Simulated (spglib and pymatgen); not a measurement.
```
KBaCeBiO6
1.0
    0.00000     4.36398     4.36398
    4.36398     0.00000     4.36398
    4.36398     4.36398     0.00000
K Ba Ce Bi O
1 1 1 1 6
Cartesian
  2.18199   2.18199   2.18199
  6.54598   6.54598   6.54598
  4.36398   4.36398   4.36398
  0.00000   0.00000   0.00000
  2.14132   4.36398   4.36398
  4.36398   4.36398   6.58665
  6.58665   4.36398   4.36398
  4.36398   4.36398   2.14132
  4.36398   2.14132   4.36398
  4.36398   6.58665   4.36398
```

Determine the space group and list the independent atoms.

Cubic, point group -43m, Pearson symbol cF40; the primitive cell holds 10 atoms. Sites, in one of the equivalent choices of origin:

Space group F-43m (No. 216); a = 8.728 Å, b = 8.728 Å, c = 8.728 Å, α = 90.00°, β = 90.00°, γ = 90.00°

| atom | site | symmetry | x | y | z |
|---|---|---|---|---|---|
| K | 4d | -43m | 0.7500 | 0.7500 | 0.7500 |
| Ba | 4c | -43m | 0.2500 | 0.2500 | 0.2500 |
| Ce | 4b | -43m | 0.5000 | 0.5000 | 0.5000 |
| Bi | 4a | -43m | 0.0000 | 0.0000 | 0.0000 |
| O | 24f | 2.mm | 0.0000 | 0.0000 | 0.2453 |

The structure is the DFT-relaxed one (GGA, GGA+U or r2SCAN) of Materials Project entry mp-1519349. By spglib and pymatgen, symprec 0.01 Å.
